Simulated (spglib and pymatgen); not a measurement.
**Cr₂CoS₄: a form to analyse**

A powder of Cr$_{2}$CoS$_{4}$ is cubic.

Simulated powder pattern, Mo Kα, λ = 0.71073 Å (kinematic, ideal powder, no thermal factors, no anomalous dispersion; the 18 strongest lines at most, above 1 %, up to 2θ = 45°):

```csv
2θ (°),I/Imax (%)
7.22,6.1
11.80,32
13.84,98
16.71,50
20.51,14
21.77,45
23.72,100
26.57,5.9
27.57,13
29.16,11
31.56,7.5
32.41,19
33.80,15
36.68,12
37.93,14
40.56,9.2
41.71,28
44.16,9.9
```

Task: Assign Miller indices and find the cell.

Result: With 1/d² = (h² + k² + l²)/a², the values of sin²θ stand in the ratios 3 : 8 : 11 : 16 : 24 : 27 : 32 : 40 : 43 : 48 : 56 : 59 : 64 : 75 : 80 : 91 : 96 : 107. Centring F, a = b = c = 9.780 Å, α = β = γ = 90.00°. Lines: 7.22° (111), 11.80° (220), 13.84° (311), 16.71° (400), 20.51° (422), 21.77° (511)+(333), 23.72° (440), 26.57° (620), 27.57° (533), 29.16° (444), 31.56° (642), 32.41° (553)+(731), 33.80° (800), 36.68° (751)+(555), 37.93° (840), 40.56° (931), 41.71° (844), 44.16° (951)+(773). The structure behind the pattern has space group Fd-3m, origin choice 1 (No. 227); the lines alone need not fix it.

The structure is the DFT-relaxed one (GGA, GGA+U or r2SCAN) of Materials Project entry mp-21299. (spglib and pymatgen; tolerance 0.01 Å.)
